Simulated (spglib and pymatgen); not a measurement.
**Ca2AgPd2: one structure**

Consider the following.

```cif
data_AgCa2Pd2
_chemical_formula_sum 'Ca2 Ag1 Pd2'
_space_group_name_H-M_alt 'P 1'
_space_group_IT_number 1
_cell_length_a 5.58450
_cell_length_b 5.58450
_cell_length_c 5.58450
_cell_angle_alpha 132.618
_cell_angle_beta 117.592
_cell_angle_gamma 81.936
loop_
_space_group_symop_operation_xyz
  'x, y, z'
loop_
_atom_site_label
_atom_site_type_symbol
_atom_site_fract_x
_atom_site_fract_y
_atom_site_fract_z
_atom_site_occupancy
Ca1 Ca 0.70221 0.20221 0.50000 1
Ca2 Ca 0.29779 0.79779 0.50000 1
Ag1 Ag 0.00000 0.00000 0.00000 1
Pd1 Pd 0.73119 0.50000 0.23119 1
Pd2 Pd 0.26881 0.50000 0.76881 1
```

Question: Reduce this cell to its standard setting and name the space group.

Answer: Orthorhombic, point group mmm, Pearson symbol oI10; the primitive cell holds 5 atoms. Sites, in one of the equivalent choices of origin:

Space group Immm (No. 71); a = 4.488 Å, b = 5.787 Å, c = 8.433 Å, α = 90.00°, β = 90.00°, γ = 90.00°

| atom | site | symmetry | x | y | z |
|---|---|---|---|---|---|
| Ca | 4j | mm2 | 0.0000 | 0.5000 | 0.2022 |
| Ag | 2a | mmm | 0.0000 | 0.0000 | 0.0000 |
| Pd | 4h | m2m | 0.0000 | 0.2312 | 0.5000 |

Coordinates from mp-1068053 of the Materials Project (computed, not measured). (spglib and pymatgen; tolerance 0.01 Å.)
